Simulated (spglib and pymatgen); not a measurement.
BaNaDyWO$_{6}$ in F-43m

Space group F-43m (No. 216); a = 8.4031 Å, b = 8.4031 Å, c = 8.4031 Å, α = 90.00°, β = 90.00°, γ = 90.00°

```tsv
atom	site	symmetry	x	y	z
Na	4d	-43m	0.7500	0.7500	0.7500
Ba	4c	-43m	0.2500	0.2500	0.2500
Dy	4a	-43m	0.0000	0.0000	0.0000
W	4b	-43m	0.5000	0.5000	0.5000
O	24f	2.mm	0.0000	0.0000	0.2672
```

**Question.** How many optical modes are there at Γ, of which symmetry, and which show in IR and Raman spectra?

**Answer.** Point group -43m, 10 atoms in the primitive cell, 30 modes. Γ = A1 + E + 2T1 + 7T2. Acoustic: T2. IR active: 6T2. Raman active: A1 + E + 6T2. Silent: 2T1. (Labels as in phonopy's character tables, standard setting.)

The structure is the DFT-relaxed one (GGA, GGA+U or r2SCAN) of Materials Project entry mp-1520399. (spglib and pymatgen; tolerance 0.01 Å.)
